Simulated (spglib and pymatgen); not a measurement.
```yaml
crystal:
  lattice:
    - [7.89617, 0.00000, 0.00000]
    - [-3.94809, 6.83828, 0.00000]
    - [0.00000, 0.00000, 8.33183]
  atoms:
    - { symbol: Mg, position: [0.00000, 0.00000, 0.32402] }
    - { symbol: Mg, position: [0.00000, 0.00000, 0.82402] }
    - { symbol: Mg, position: [0.33333, 0.66667, 0.21442] }
    - { symbol: Mg, position: [0.66667, 0.33333, 0.71442] }
    - { symbol: Mg, position: [0.66667, 0.33333, 0.21442] }
    - { symbol: Mg, position: [0.33333, 0.66667, 0.71442] }
    - { symbol: Mg, position: [0.28221, 0.28221, 0.08478] }
    - { symbol: Mg, position: [0.00000, 0.28221, 0.58478] }
    - { symbol: Mg, position: [0.71779, 0.00000, 0.08478] }
    - { symbol: Mg, position: [0.71779, 0.71779, 0.58478] }
    - { symbol: Mg, position: [0.00000, 0.71779, 0.08478] }
    - { symbol: Mg, position: [0.28221, 0.00000, 0.58478] }
    - { symbol: Mg, position: [0.37511, 0.37511, 0.42929] }
    - { symbol: Mg, position: [0.00000, 0.37511, 0.92929] }
    - { symbol: Mg, position: [0.62489, 0.00000, 0.42929] }
    - { symbol: Mg, position: [0.62489, 0.62489, 0.92929] }
    - { symbol: Mg, position: [0.00000, 0.62489, 0.42929] }
    - { symbol: Mg, position: [0.37511, 0.00000, 0.92929] }
    - { symbol: Pt, position: [0.32770, 0.32770, 0.75691] }
    - { symbol: Pt, position: [0.00000, 0.32770, 0.25691] }
    - { symbol: Pt, position: [0.67230, 0.00000, 0.75691] }
    - { symbol: Pt, position: [0.67230, 0.67230, 0.25691] }
    - { symbol: Pt, position: [0.00000, 0.67230, 0.75691] }
    - { symbol: Pt, position: [0.32770, 0.00000, 0.25691] }
```

Give the reciprocal lattice vectors (with 2π) and the volume of the Brillouin zone.

rows in 1/Å:
```
0.7957  0.4594  0.0000
0.0000  0.9188  0.0000
0.0000  0.0000  0.7541
```

Zone volume 0.5514 Å⁻³.

How many irreducible k-points remain of a Γ-centred 5×5×4 mesh, with time reversal?

15 of 100.

The structure is the DFT-relaxed one (GGA, GGA+U or r2SCAN) of Materials Project entry mp-18707. Worked out with spglib and pymatgen to 0.01 Å.
